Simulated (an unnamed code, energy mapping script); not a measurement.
# LuVN2: exchange couplings from total energies, part 2 of 3

How strongly do the moments of LuVN2 couple under PBE+U (3.2 eV)? The plan is to run several orders and fit a Heisenberg model.

PBE with U = 3.2 eV on V d, ortho-atomic projectors; plane waves, U on orthogonalised atomic orbitals unless named otherwise, collinear spin, no spin–orbit coupling.

So far. Step 4 (Parallel start in cell A (8 atoms)): The run ends ferromagnetic.

## (5) Run 2 (compensated +−; cell A, 8 atoms)

This order reverses 4 of the 4 neighbours at 3.78 Å, 2 of the 2 neighbours at 4.29 Å and 0 of the 2 neighbours at 4.83 Å, counted for an average magnetic atom.

The input, input.yaml:

```yaml
crystal:
  lattice:
    - [0.0, 4.833870914, 0.0]
    - [-4.284673931, 2.416935457, -2.90375702]
    - [-4.284673931, 2.416935457, 2.90375702]
  atoms:
    - { symbol: Lu, position: [0.5, 0.647462405, 0.352537595] }
    - { symbol: Lu, position: [0.0, 0.147462405, 0.852537595] }
    - { symbol: V, position: [0.75, 0.827672824, 0.672327176], spin: 2.0 }
    - { symbol: V, position: [0.25, 0.327672824, 0.172327176], spin: -2.0 }
    - { symbol: "N", position: [0.894062674, 0.49493247, 0.00506753] }
    - { symbol: "N", position: [0.394062674, 0.99493247, 0.50506753] }
    - { symbol: "N", position: [0.605937326, 0.49493247, 0.00506753] }
    - { symbol: "N", position: [0.105937326, 0.99493247, 0.50506753] }
magnetization:
  spin_polarized: true
kpoints:
  mp_grid: { grid: [9, 9, 9] }
hamiltonian:
  xc: pbe
  hubbard:
    sites:
      - { species: V, l: d, u_eff: 3.2 }
      - { site: 2, l: d, u_eff: 3.2, starting_ns: [{ spin: up, occupation_matrix: v2_major }, { spin: down, occupation_matrix: v2_minor }] }
      - { site: 3, l: d, u_eff: 3.2, starting_ns: [{ spin: up, occupation_matrix: v2_minor }, { spin: down, occupation_matrix: v2_major }] }
    projectors: ortho-atomic
    occupation_matrices:
      v2_major:
        matrix:
          - [0.454, 0.0, 0.0, -0.169, 0.0]
          - [0.0, 0.932, 0.0, 0.0, 0.0]
          - [0.0, 0.0, 0.355, 0.0, 0.0]
          - [-0.169, 0.0, 0.0, 0.48, 0.0]
          - [0.0, 0.0, 0.0, 0.0, 0.795]
      v2_minor:
        matrix:
          - [0.125, 0.0, 0.0, 0.005, 0.0]
          - [0.0, 0.048, 0.0, 0.0, 0.0]
          - [0.0, 0.0, 0.247, 0.0, 0.0]
          - [0.005, 0.0, 0.0, 0.184, 0.0]
          - [0.0, 0.0, 0.0, 0.0, 0.085]
scf:
  occupations: { method: fermi_dirac, width: 0.05 }
output:
  eigenvalues: true
  write_density: true
  write_potential: true
  elf: true
  volumetric_format: npy
```

Run with:

```bash
$ dft run input.yaml --threads 4 --pin off --max-ram 8192MiB --backend cpu --events-out ev --progress --plain --runs-dir out
```

Numbers of over 12 decimals in the logs are rounded to 6 here.

The program printed:

```text
[...]
Crystal: 8 atoms, lattice volume = 120.283 Å³
Basis set: ecut = 420 eV, 2355 PW (Γ)
Bands: 60, of which v1, the nominal top of the filled ones, is band 48 counted from 1 (47 counted from 0)
Symmetry: 4 space group operations
[...]
k-points: 125 of 729 (time reversal used)
[...]
Starting moments: Σ|m| = 4 μB on 2 of 8 sites
Starting magnetic order: antiferromagnet; a translation exchanges its spin sublattices: spin-degenerate at every k-point
[...]
SCF iter   1: F=—  HF=-36824.119125 eV  |F-HF|=—  |Δ(HF+E_count)|=         —  Δρ=4.01e-2 (↑4.01e-2 ↓4.01e-2)  dr2=5.72e0  dr2_m=4.33e-1  M=0.000 μB ∫|m|=4.650 μB  β_m=1.00  ethr=3.10e-3  ⟨swp⟩=6.3  Hψ=31844  notcnv=0  defer=30
[...]
SCF iter  17: F=-36822.985726 eV  HF=-36822.985726 eV  |F-HF|=5.74e-9  |Δ(HF+E_count)|=   6.19e-9  Δρ=1.39e-6 (↑1.39e-6 ↓1.39e-6)  dr2=7.00e-9  dr2_m=4.27e-10  M=0.000 μB ∫|m|=4.978 μB  ethr=1.04e-10  ⟨swp⟩=14.4  Hψ=38944  notcnv=0
SCF 1 converged in 17 iterations: F = -36822.985726 eV  dr2 = 7.00e-9
[...]
SCF converged after 17 iterations
Magnetization: 0.0000 μB (48.0000 up, 48.0000 down)
Absolute magnetization: 4.9828 μB (∫|ρ↑−ρ↓|, with the PAW one-centre terms)
[...]
Per-site moments (μB) at R_I (Å): [(-3.031577968256383e-16, 0.958117), (2.867324912545075e-16, 0.958117), (1.604292, 0.815025), (-1.604292, 0.815025), (0.00217644, 0.574514), (-0.00217644, 0.574514), (0.00217644, 0.574514), (-0.00217644, 0.574514)]
Free energy (F): -36822.985726 eV
[...]
Internal energy: -36822.962353 eV  (E = F + TS)
E sigma→0 (E₀):  -36822.974040 eV
Entropy (-TS):   -0.023373 eV (-2.922 meV/atom)
Fermi energy:    13.185178 eV
[...]
--- Specified on-site occupations, and those of the state reported ---
  electrons in the specified blocks: 7.4100 specified, 7.3243 found
[...]
--- Band table (eV; the first three rows and the last of 250) ---
  k-point 0 ↑: bands = [... 44 lower, 10.6964, 10.9535, 12.1709, 13.1600, 13.3056, 13.9035, 14.4781, 14.6306, ... 8 higher]
  k-point 1 ↑: bands = [... 44 lower, 10.7230, 10.9589, 12.1525, 13.1297, 13.3283, 13.9626, 14.5123, 14.5433, ... 8 higher]
  k-point 2 ↑: bands = [... 44 lower, 10.7927, 10.9966, 12.0823, 13.0718, 13.4039, 14.0520, 14.3959, 14.6021, ... 8 higher]
  k-point 124 ↓: bands = [... 44 lower, 11.2768, 11.3415, 11.5656, 13.0670, 13.4020, 13.9343, 14.5972, 14.7158, ... 8 higher]
Occupation matrices written to <dir>
```

Elapsed: 59 s, on 4 threads of Arm Neoverse V1, shared host; peak memory 1.5 GiB.

Spin moment in the sphere by atom:

```csv
atom,spin moment in the sphere (μB)
Lu1,0.00
Lu2,0.00
V3,1.60
V4,-1.60
N5,0.00
N6,0.00
N7,0.00
N8,0.00
```

The run ends antiferromagnetic, 52.30 meV a magnetic atom above the parallel order of its cell (energies taken at zero occupation width, not the printed F).

Spin density in the ac plane at fractional y = 0.495, with atoms of N within 0.2 Å of it.

Values in e/Å³, 16 rows by 14 columns, each cell a mean:
```
 0.01  0.00 -0.01 -0.02 -0.02 -0.02 -0.01  0.00 -0.01 -0.03 -0.01  0.00 -0.02 -0.02
-0.01  0.00 -0.01 -0.01 -0.02 -0.02 -0.01  0.00 -0.01 -0.02 -0.02 -0.01 -0.02 -0.02
-0.01  0.00  0.00 -0.01 -0.01 -0.01 -0.01  0.00  0.00 -0.01 -0.01  0.00  0.00 -0.01
 0.00  0.00  0.00  0.00 -0.01 -0.01 -0.01  0.00  0.00  0.00  0.00  0.01  0.01  0.01
 0.01  0.01  0.00  0.00  0.00  0.00  0.00  0.00  0.00  0.00  0.01  0.01  0.02  0.02
 0.02  0.01  0.01  0.00  0.00  0.00  0.00  0.00  0.00  0.00  0.01  0.01  0.02  0.02
 0.01  0.01  0.01  0.00  0.00  0.00  0.00  0.00  0.00  0.00  0.00  0.01  0.01  0.01
 0.00  0.00  0.00  0.00  0.00  0.00  0.00  0.00  0.00  0.00  0.00  0.00  0.00  0.00
-0.01 -0.01 -0.01 -0.01  0.00  0.00  0.00  0.00  0.00  0.00  0.00  0.00 -0.01 -0.01
-0.02 -0.02 -0.02 -0.02 -0.01  0.00  0.00  0.01  0.01  0.00  0.00 -0.01 -0.01 -0.02
-0.04 -0.04 -0.04 -0.03 -0.02 -0.01  0.00  0.00  0.00  0.00  0.00 -0.01 -0.02 -0.03
-0.07 -0.08 -0.08 -0.07 -0.04 -0.01  0.00  0.00  0.00  0.00  0.00  0.00 -0.01 -0.04
-0.09 -0.16 -0.20 -0.17 -0.08 -0.02  0.00  0.01  0.01  0.00  0.01  0.01  0.00 -0.03
-0.06 -0.18 -0.32 -0.30 -0.14 -0.03  0.01  0.03  0.02  0.01  0.01  0.02  0.02  0.00
-0.01 -0.06 -0.14 -0.17 -0.10 -0.03  0.01  0.05  0.04  0.01  0.00  0.02  0.04  0.04
 0.01 -0.01 -0.02 -0.03 -0.03 -0.02  0.00  0.03  0.03  0.00  0.01  0.01  0.01  0.04
```
Columns run along a (4.8 Å), rows up along c (5.7 Å). Atoms in or near the plane, at fractional coordinates: N at (0.89, 0.01), N at (0.61, 0.01).

ELF in the ac plane at fractional y = 0.495, with atoms of N within 0.2 Å of it. It is the smooth field of the valence electrons, not physical close to the nuclei.

Values, 16 rows by 14 columns, each cell a mean:
```
0.78 0.65 0.21 0.04 0.03 0.11 0.52 0.76 0.61 0.46 0.65 0.66 0.48 0.54
0.84 0.72 0.36 0.09 0.04 0.08 0.30 0.65 0.81 0.80 0.68 0.50 0.60 0.78
0.70 0.61 0.36 0.14 0.07 0.08 0.15 0.36 0.60 0.70 0.57 0.31 0.31 0.56
0.34 0.35 0.25 0.14 0.09 0.08 0.10 0.15 0.27 0.37 0.32 0.18 0.12 0.20
0.20 0.23 0.20 0.14 0.08 0.06 0.06 0.09 0.15 0.21 0.22 0.18 0.14 0.15
0.33 0.34 0.28 0.17 0.08 0.06 0.06 0.06 0.09 0.20 0.31 0.34 0.33 0.32
0.59 0.56 0.44 0.21 0.09 0.13 0.19 0.18 0.11 0.12 0.30 0.50 0.58 0.59
0.74 0.71 0.56 0.27 0.12 0.25 0.45 0.50 0.35 0.15 0.17 0.43 0.66 0.73
0.75 0.74 0.62 0.33 0.13 0.27 0.56 0.69 0.63 0.35 0.13 0.24 0.55 0.72
0.60 0.60 0.56 0.39 0.15 0.18 0.46 0.68 0.71 0.51 0.19 0.13 0.35 0.57
0.33 0.29 0.32 0.32 0.21 0.12 0.23 0.45 0.56 0.46 0.20 0.11 0.21 0.34
0.18 0.14 0.14 0.18 0.21 0.21 0.18 0.17 0.20 0.18 0.13 0.17 0.23 0.23
0.16 0.22 0.26 0.23 0.18 0.35 0.54 0.48 0.28 0.15 0.27 0.51 0.56 0.34
0.25 0.24 0.42 0.40 0.20 0.37 0.77 0.83 0.68 0.45 0.54 0.76 0.83 0.68
0.57 0.17 0.25 0.32 0.17 0.29 0.75 0.78 0.60 0.61 0.68 0.64 0.64 0.78
0.75 0.38 0.08 0.09 0.07 0.19 0.66 0.65 0.21 0.31 0.74 0.54 0.17 0.44
```
Columns run along a (4.8 Å), rows up along c (5.7 Å). Atoms in or near the plane, at fractional coordinates: N at (0.89, 0.01), N at (0.61, 0.01).

## (6) Run 3 (parallel; cell B, 8 atoms)

A new cell needs its own zero of energy.

This run holds the same structure in another cell (a 4.834 → 3.778 Å, b 5.712 → 3.778 Å, c 5.712 → 8.569 Å, α 61.1 → 90.0°, β 65.0 → 90.0°, γ 65.0 → 100.5°).

The input, input.yaml:

```yaml
crystal:
  lattice:
    - [0.0, 2.416935457, 2.90375702]
    - [0.0, 2.416935457, -2.90375702]
    - [-8.569347862, 0.0, 0.0]
  atoms:
    - { symbol: Lu, position: [0.852537595, 0.147462405, 0.5] }
    - { symbol: Lu, position: [0.852537595, 0.147462405, 0.0] }
    - { symbol: V, position: [0.422327176, 0.577672824, 0.25], spin: 2.0 }
    - { symbol: V, position: [0.422327176, 0.577672824, 0.75], spin: 2.0 }
    - { symbol: "N", position: [0.899130204, 0.388995144, 0.25] }
    - { symbol: "N", position: [0.899130204, 0.388995144, 0.75] }
    - { symbol: "N", position: [0.611004856, 0.100869796, 0.25] }
    - { symbol: "N", position: [0.611004856, 0.100869796, 0.75] }
magnetization:
  spin_polarized: true
kpoints:
  mp_grid: { grid: [10, 10, 5] }
hamiltonian:
  xc: pbe
  hubbard:
    sites:
      - { species: V, l: d, u_eff: 3.2 }
      - { site: 2, l: d, u_eff: 3.2, starting_ns: [{ spin: up, occupation_matrix: v2_major }, { spin: down, occupation_matrix: v2_minor }] }
      - { site: 3, l: d, u_eff: 3.2, starting_ns: [{ spin: up, occupation_matrix: v2_major }, { spin: down, occupation_matrix: v2_minor }] }
    projectors: ortho-atomic
    occupation_matrices:
      v2_major:
        matrix:
          - [0.454, 0.0, 0.0, -0.169, 0.0]
          - [0.0, 0.932, 0.0, 0.0, 0.0]
          - [0.0, 0.0, 0.355, 0.0, 0.0]
          - [-0.169, 0.0, 0.0, 0.48, 0.0]
          - [0.0, 0.0, 0.0, 0.0, 0.795]
      v2_minor:
        matrix:
          - [0.125, 0.0, 0.0, 0.005, 0.0]
          - [0.0, 0.048, 0.0, 0.0, 0.0]
          - [0.0, 0.0, 0.247, 0.0, 0.0]
          - [0.005, 0.0, 0.0, 0.184, 0.0]
          - [0.0, 0.0, 0.0, 0.0, 0.085]
scf:
  occupations: { method: fermi_dirac, width: 0.05 }
output:
  eigenvalues: true
```

The program printed:

```text
[...]
Crystal: 8 atoms, lattice volume = 120.283 Å³
Basis set: ecut = 420 eV, 2357 PW (Γ)
Bands: 60, of which v1, the nominal top of the filled ones, is band 48 counted from 1 (47 counted from 0)
Symmetry: 8 space group operations
[...]
k-points: 93 of 500 (time reversal used)
[...]
Starting moments: Σ|m| = 4 μB on 2 of 8 sites
[...]
k-point 1 ↑: bands = [... 44 lower, 10.4390, 10.6242, 10.8994, 10.9511, 11.9009, 12.5329, 12.7411, 14.2763, ... 8 higher]
  k-point 2 ↑: bands = [... 44 lower, 10.4907, 10.5850, 10.8665, 10.8708, 12.1441, 12.3844, 13.3318, 13.9497, ... 8 higher]
  k-point 92 ↓: bands = [... 44 lower, 11.9548, 12.0624, 14.2734, 14.2879, 14.3877, 14.6930, 15.6182, 15.7693, ... 8 higher]
Occupation matrices written to <dir>
[key lines of the parts left out:]
SCF converged after 15 iterations
Magnetization: 4.0187 μB (50.0093 up, 45.9907 down)
Free energy (F): -36823.085835 eV
Fermi energy:    12.936136 eV
```

Run time: 69 s. Hardware: 4 threads; peak memory 1.3 GiB; 4.5 min of CPU time.

The run ends ferromagnetic. For each magnetic atom its energy differs from the parallel run of the first cell by -0.89 meV, an error that one common reference would have brought in.

## (7) Run 4 (compensated +−; cell B, 8 atoms)

This order reverses 0 of the 4 neighbours at 3.78 Å, 2 of the 2 neighbours at 4.29 Å and 0 of the 2 neighbours at 4.83 Å, counted for an average magnetic atom.

input.yaml, as its differences from that of step 6:

```diff
@@ -9,3 +9,3 @@
     - { symbol: V, position: [0.422327176, 0.577672824, 0.25], spin: 2.0 }
-    - { symbol: V, position: [0.422327176, 0.577672824, 0.75], spin: 2.0 }
+    - { symbol: V, position: [0.422327176, 0.577672824, 0.75], spin: -2.0 }
     - { symbol: "N", position: [0.899130204, 0.388995144, 0.25] }
@@ -24,3 +24,3 @@
       - { site: 2, l: d, u_eff: 3.2, starting_ns: [{ spin: up, occupation_matrix: v2_major }, { spin: down, occupation_matrix: v2_minor }] }
-      - { site: 3, l: d, u_eff: 3.2, starting_ns: [{ spin: up, occupation_matrix: v2_major }, { spin: down, occupation_matrix: v2_minor }] }
+      - { site: 3, l: d, u_eff: 3.2, starting_ns: [{ spin: up, occupation_matrix: v2_minor }, { spin: down, occupation_matrix: v2_major }] }
     projectors: ortho-atomic
```

The program printed:

```text
[...]
Crystal: 8 atoms, lattice volume = 120.283 Å³
Basis set: ecut = 420 eV, 2357 PW (Γ)
Bands: 60, of which v1, the nominal top of the filled ones, is band 48 counted from 1 (47 counted from 0)
Symmetry: 4 space group operations
[...]
k-points: 93 of 500 (time reversal used)
[...]
Starting moments: Σ|m| = 4 μB on 2 of 8 sites
[...]
k-point 1 ↑: bands = [... 44 lower, 10.4699, 10.8802, 11.2764, 11.9905, 13.7271, 14.2117, 14.3690, 14.8308, ... 8 higher]
  k-point 2 ↑: bands = [... 44 lower, 10.5208, 10.8763, 11.3446, 12.1608, 13.9066, 13.9132, 14.3841, 14.8599, ... 8 higher]
  k-point 92 ↓: bands = [... 44 lower, 11.2663, 11.3426, 11.9204, 12.3281, 13.7434, 14.4029, 14.5682, 14.6251, ... 8 higher]
Occupation matrices written to <dir>
[key lines of the parts left out:]
SCF converged after 17 iterations
Magnetization: 0.0000 μB (48.0000 up, 48.0000 down)
Free energy (F): -36823.028337 eV
Fermi energy:    13.124498 eV
```

Run time: 42 s. Hardware: 4 threads; peak memory 1.2 GiB; 2.8 min of CPU time.

The run ends antiferromagnetic, 31.57 meV a magnetic atom above the parallel order of its cell (energies taken at zero occupation width, not the printed F).

## (8) Order 5: parallel, cell C of 8 atoms

The parallel order again, as the reference for this cell.

This run holds the same structure in another cell (b 3.778 → 4.285 Å, c 8.569 → 7.556 Å, β 90.0 → 100.5°, γ 100.5 → 90.0°).

The input, input.yaml:

```yaml
crystal:
  lattice:
    - [0.0, -2.416935457, -2.90375702]
    - [4.284673931, 0.0, 0.0]
    - [0.0, -4.833870914, 5.80751404]
  atoms:
    - { symbol: Lu, position: [0.147462405, 0.0, 0.426268798] }
    - { symbol: Lu, position: [0.147462405, 0.0, 0.926268798] }
    - { symbol: V, position: [0.577672824, 0.5, 0.211163588], spin: 2.0 }
    - { symbol: V, position: [0.577672824, 0.5, 0.711163588], spin: 2.0 }
    - { symbol: "N", position: [0.100869796, 0.5, 0.305502428] }
    - { symbol: "N", position: [0.100869796, 0.5, 0.805502428] }
    - { symbol: "N", position: [0.388995144, 0.5, 0.449565102] }
    - { symbol: "N", position: [0.388995144, 0.5, 0.949565102] }
magnetization:
  spin_polarized: true
kpoints:
  mp_grid: { grid: [10, 9, 5] }
hamiltonian:
  xc: pbe
  hubbard:
    sites:
      - { species: V, l: d, u_eff: 3.2 }
      - { site: 2, l: d, u_eff: 3.2, starting_ns: [{ spin: up, occupation_matrix: v2_major }, { spin: down, occupation_matrix: v2_minor }] }
      - { site: 3, l: d, u_eff: 3.2, starting_ns: [{ spin: up, occupation_matrix: v2_major }, { spin: down, occupation_matrix: v2_minor }] }
    projectors: ortho-atomic
    occupation_matrices:
      v2_major:
        matrix:
          - [0.454, 0.0, 0.0, -0.169, 0.0]
          - [0.0, 0.932, 0.0, 0.0, 0.0]
          - [0.0, 0.0, 0.355, 0.0, 0.0]
          - [-0.169, 0.0, 0.0, 0.48, 0.0]
          - [0.0, 0.0, 0.0, 0.0, 0.795]
      v2_minor:
        matrix:
          - [0.125, 0.0, 0.0, 0.005, 0.0]
          - [0.0, 0.048, 0.0, 0.0, 0.0]
          - [0.0, 0.0, 0.247, 0.0, 0.0]
          - [0.005, 0.0, 0.0, 0.184, 0.0]
          - [0.0, 0.0, 0.0, 0.0, 0.085]
scf:
  occupations: { method: fermi_dirac, width: 0.05 }
output:
  eigenvalues: true
```

The program printed:

```text
[...]
Crystal: 8 atoms, lattice volume = 120.283 Å³
Basis set: ecut = 420 eV, 2361 PW (Γ)
Bands: 60, of which v1, the nominal top of the filled ones, is band 48 counted from 1 (47 counted from 0)
Symmetry: 4 space group operations
[...]
k-points: 130 of 450 (time reversal used)
[...]
Starting moments: Σ|m| = 4 μB on 2 of 8 sites
[...]
k-point 1 ↑: bands = [... 44 lower, 10.2989, 10.8306, 10.8997, 10.9877, 12.4554, 12.5522, 13.3881, 14.0219, ... 8 higher]
  k-point 2 ↑: bands = [... 44 lower, 10.2701, 10.4761, 10.9039, 10.9388, 12.4835, 12.5192, 13.7107, 14.0670, ... 8 higher]
  k-point 129 ↓: bands = [... 44 lower, 12.5819, 12.7822, 13.7070, 13.8180, 14.3559, 14.5558, 15.2873, 15.3175, ... 8 higher]
Occupation matrices written to <dir>
[key lines of the parts left out:]
SCF converged after 16 iterations
Magnetization: 4.0142 μB (50.0071 up, 45.9929 down)
Free energy (F): -36823.086032 eV
Fermi energy:    12.948049 eV
```

Wall time 1.9 min (4 threads); peak memory 1.7 GiB.

The run ends ferromagnetic. For each magnetic atom its energy differs from the parallel run of the first cell by -1.10 meV, an error that one common reference would have brought in.

## (9) Order 6: compensated +−, cell C of 8 atoms

This order reverses 2 of the 4 neighbours at 3.78 Å, 0 of the 2 neighbours at 4.29 Å and 2 of the 2 neighbours at 4.83 Å, counted for an average magnetic atom.

input.yaml, as its differences from that of step 8:

```diff
@@ -9,3 +9,3 @@
     - { symbol: V, position: [0.577672824, 0.5, 0.211163588], spin: 2.0 }
-    - { symbol: V, position: [0.577672824, 0.5, 0.711163588], spin: 2.0 }
+    - { symbol: V, position: [0.577672824, 0.5, 0.711163588], spin: -2.0 }
     - { symbol: "N", position: [0.100869796, 0.5, 0.305502428] }
@@ -24,3 +24,3 @@
       - { site: 2, l: d, u_eff: 3.2, starting_ns: [{ spin: up, occupation_matrix: v2_major }, { spin: down, occupation_matrix: v2_minor }] }
-      - { site: 3, l: d, u_eff: 3.2, starting_ns: [{ spin: up, occupation_matrix: v2_major }, { spin: down, occupation_matrix: v2_minor }] }
+      - { site: 3, l: d, u_eff: 3.2, starting_ns: [{ spin: up, occupation_matrix: v2_minor }, { spin: down, occupation_matrix: v2_major }] }
     projectors: ortho-atomic
```

The program printed:

```text
[...]
Crystal: 8 atoms, lattice volume = 120.283 Å³
Basis set: ecut = 420 eV, 2361 PW (Γ)
Bands: 60, of which v1, the nominal top of the filled ones, is band 48 counted from 1 (47 counted from 0)
Symmetry: 2 space group operations
[...]
k-points: 130 of 450 (time reversal used)
[...]
Starting moments: Σ|m| = 4 μB on 2 of 8 sites
[...]
k-point 1 ↑: bands = [... 44 lower, 10.4010, 11.2361, 11.5873, 12.1330, 13.4318, 14.3864, 14.6443, 15.2786, ... 8 higher]
  k-point 2 ↑: bands = [... 44 lower, 10.4593, 11.1807, 11.2223, 12.0948, 13.8435, 14.2708, 14.8023, 15.0759, ... 8 higher]
  k-point 129 ↓: bands = [... 44 lower, 11.4271, 12.1942, 12.4465, 12.9349, 13.2691, 13.5899, 14.4144, 14.4499, ... 8 higher]
Occupation matrices written to <dir>
[key lines of the parts left out:]
SCF converged after 16 iterations
Magnetization: 0.0000 μB (48.0000 up, 48.0000 down)
Free energy (F): -36822.994016 eV
Fermi energy:    12.913053 eV
```

The job ended after 55 s (4 threads; peak memory 1.5 GiB; 3.6 min of CPU time).

The run ends antiferromagnetic, 46.88 meV a magnetic atom above the parallel order of its cell (energies taken at zero occupation width, not the printed F).

[end of part 2 of 3]

[Logs and program files are shortened in this print: banners, set-up blocks, solver, clock and traceback lines can be left out without a mark of their own.]

[Logs are printed without paths, hosts, clocks, repeated set-up lines and the standing remarks that a program may print on its own settings, such as how far it seeks lower states.]

[Hosts, paths, dates, database ids (printed as entryN), source tags and the programs' standing remarks are cut or masked in the printed files.]

[Where a cell is said to come from a database of computed structures, the database is the Materials Project.]
